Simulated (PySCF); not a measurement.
C3H9O, charge +1, singlet, geometry from GFN2-xTB, with bond 11-5 at 1.3 times its length; PBE0/6-31G* run with PySCF.

The PySCF input:
```python
from pyscf import gto, scf, dft

mol = gto.Mole()
mol.atom = '''
    O     0.08715392    1.33685572   -0.19631696
    C    -0.00283550   -0.06602501    0.39656215
    H     0.92922117    1.77037076    0.05471356
    H     0.00850047    0.04352489    1.48508442
    C    -1.31246006   -0.63431421   -0.08968521
    C     1.21739225   -0.80065399   -0.09929074
    H    -1.33230123   -0.68098198   -1.17526157
    H     1.22274367   -0.84897819   -1.18496275
    H    -2.16080137   -0.05243261    0.26311362
    H     2.13726122   -0.33503360    0.24679442
    H    -1.46133599   -1.94774958    0.40693407
    H     1.20152459   -1.81747536    0.28234952
    H    -0.68898007    1.87676876    0.06085766
'''
mol.basis = '6-31g*'
mol.charge = 1
mol.verbose = 4
mol.build()

mf = dft.RKS(mol)
mf.xc = 'pbe0'
mf.level_shift = 1.0
mf.max_cycle = 100
mf.kernel()
```

### Question
Write the output that PySCF gives for this input, abridged.

### Answer

```
PySCF version 2.14.0

[INPUT] verbose = 4
[INPUT] num. atoms = 13
[INPUT] num. electrons = 34
[INPUT] charge = 1
[INPUT] spin (= nelec alpha-beta = 2S) = 0
[INPUT] symmetry False subgroup None
[INPUT] Mole.unit = angstrom
[INPUT] Symbol           X                Y                Z      unit          X                Y                Z       unit  Magmom
[...]
nuclear repulsion = 141.947135924869
number of shells = 42
number of NR pGTOs = 144
number of NR cGTOs = 74
basis = 6-31g*
ecp = {}

******** <class 'pyscf.dft.rks.RKS'> ********
method = RKS
initial guess = minao
damping factor = 0
level_shift factor = 1.0
DIIS = <class 'pyscf.scf.diis.CDIIS'>
diis_start_cycle = 1
diis_space = 8
diis_damp = 0
SCF conv_tol = 1e-09
SCF conv_tol_grad = None
SCF max_cycles = 100
direct_scf = True
direct_scf_tol = 1e-13
XC library pyscf.dft.libxc version 7.1.2
    S. Lehtola, C. Steigemann, M. J. T. Oliveira, and M. A. L. Marques,  SoftwareX 7, 1–5 (2018)
XC functionals = pbe0
    C. Adamo and V. Barone,  J. Chem. Phys. 110, 6158 (1999)
    M. Ernzerhof and G. E. Scuseria,  J. Chem. Phys. 110, 5029 (1999)
radial grids:
    Treutler-Ahlrichs [JCP 102, 346 (1995); DOI:10.1063/1.469408] (M4) radial grids

becke partition: Becke, JCP 88, 2547 (1988); DOI:10.1063/1.454033
pruning grids: <function nwchem_prune>
grids dens level: 3
symmetrized grids: False
atomic radii adjust function: <function treutler_atomic_radii_adjust>
small_rho_cutoff = 0
Set gradient conv threshold to 3.16228e-05
Initial guess from minao.
tot grids = 144712
init E= -194.812901404238
[...]
cycle= 1 E= -194.245661765779  delta_E= 0.567  |g|= 0.68  |ddm|= 2.77
[...]
cycle= 2 E= -194.37529568298  delta_E= -0.13  |g|= 0.211  |ddm|= 0.558
[...]
cycle= 3 E= -194.389516974168  delta_E= -0.0142  |g|= 0.105  |ddm|= 0.265
[...]
cycle= 4 E= -194.393447628424  delta_E= -0.00393  |g|= 0.0539  |ddm|= 0.135
[...]
cycle= 5 E= -194.394572486263  delta_E= -0.00112  |g|= 0.0294  |ddm|= 0.0747
[...]
cycle= 6 E= -194.394925761848  delta_E= -0.000353  |g|= 0.0173  |ddm|= 0.0441
[...]
cycle= 7 E= -194.395053356383  delta_E= -0.000128  |g|= 0.0105  |ddm|= 0.0268
[...]
cycle= 8 E= -194.395102414103  delta_E= -4.91e-05  |g|= 0.00669  |ddm|= 0.0168
[...]
cycle= 9 E= -194.395122391427  delta_E= -2e-05  |g|= 0.00441  |ddm|= 0.0107
[...]
cycle= 10 E= -194.395131176558  delta_E= -8.79e-06  |g|= 0.00289  |ddm|= 0.00686
[...]
cycle= 11 E= -194.39513497243  delta_E= -3.8e-06  |g|= 0.00195  |ddm|= 0.00443
[...]
cycle= 12 E= -194.395136701593  delta_E= -1.73e-06  |g|= 0.00133  |ddm|= 0.0029
[...]
cycle= 13 E= -194.395137516691  delta_E= -8.15e-07  |g|= 0.000895  |ddm|= 0.00193
[...]
cycle= 14 E= -194.395137896045  delta_E= -3.79e-07  |g|= 0.000609  |ddm|= 0.00129
[...]
cycle= 15 E= -194.395138075033  delta_E= -1.79e-07  |g|= 0.000425  |ddm|= 0.000867
[...]
cycle= 16 E= -194.395138162801  delta_E= -8.78e-08  |g|= 0.000295  |ddm|= 0.000591
[...]
cycle= 17 E= -194.395138206106  delta_E= -4.33e-08  |g|= 0.000206  |ddm|= 0.000406
[...]
cycle= 18 E= -194.395138227787  delta_E= -2.17e-08  |g|= 0.000143  |ddm|= 0.000282
[...]
cycle= 19 E= -194.395138238561  delta_E= -1.08e-08  |g|= 0.000101  |ddm|= 0.000197
[...]
cycle= 20 E= -194.395138243965  delta_E= -5.4e-09  |g|= 7.13e-05  |ddm|= 0.000137
[...]
cycle= 21 E= -194.39513824674  delta_E= -2.77e-09  |g|= 5.03e-05  |ddm|= 9.74e-05
[...]
cycle= 22 E= -194.395138248156  delta_E= -1.42e-09  |g|= 3.57e-05  |ddm|= 6.9e-05
[...]
cycle= 23 E= -194.395138248882  delta_E= -7.27e-10  |g|= 2.55e-05  |ddm|= 4.9e-05
[...]
Extra cycle  E= -194.395138249575  delta_E= -6.93e-10  |g|= 1.81e-05  |ddm|= 0.000114
converged SCF energy = -194.395138249575
```
